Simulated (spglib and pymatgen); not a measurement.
## EuInPd: a form to analyse

A powder of EuInPd is hexagonal.

Simulated powder pattern, Mo Kα, λ = 0.71073 Å (kinematic, ideal powder, no thermal factors, no anomalous dispersion; the 18 strongest lines at most, above 1 %, up to 2θ = 45°):

| 2θ (°) | I/Imax (%) |
|---|---|
| 14.47 | 100 |
| 15.71 | 98 |
| 16.17 | 52 |
| 18.35 | 34 |
| 18.97 | 26 |
| 19.80 | 29 |
| 22.09 | 14 |
| 24.25 | 21 |
| 25.67 | 29 |
| 27.12 | 21 |
| 28.61 | 36 |
| 29.84 | 11 |
| 29.94 | 8.1 |
| 31.79 | 11 |
| 32.39 | 12 |
| 32.44 | 9.3 |
| 40.57 | 11 |
| 43.90 | 7.3 |

### Question
Assign Miller indices and find the cell.

### Answer
Centring P, a = 7.721 Å, b = 7.721 Å, c = 4.134 Å, α = 90.00°, β = 90.00°, γ = 120.00°. Lines: 14.47° (1 1 -2 1), 15.71° (2 0 -2 1), 16.17° (2 1 -3 0), 18.35° (3 0 -3 0), 18.97° (2 1 -3 1), 19.80° (0002), 22.09° (3 1 -4 0), 24.25° (3 1 -4 1), 25.67° (2 1 -3 2), 27.12° (3 0 -3 2), 28.61° (3 2 -5 1), 29.84° (3 1 -4 2), 29.94° (4 1 -5 1), 31.79° (1 1 -2 3), 32.39° (2 0 -2 3), 32.44° (5 0 -5 1), 40.57° (3 2 -5 3), 43.90° (5 2 -7 2). The structure behind the pattern has space group P-62m (No. 189); the lines alone need not fix it.

Structure: Materials Project mp-1091389, relaxed with DFT. Worked out with spglib and pymatgen to 0.01 Å.
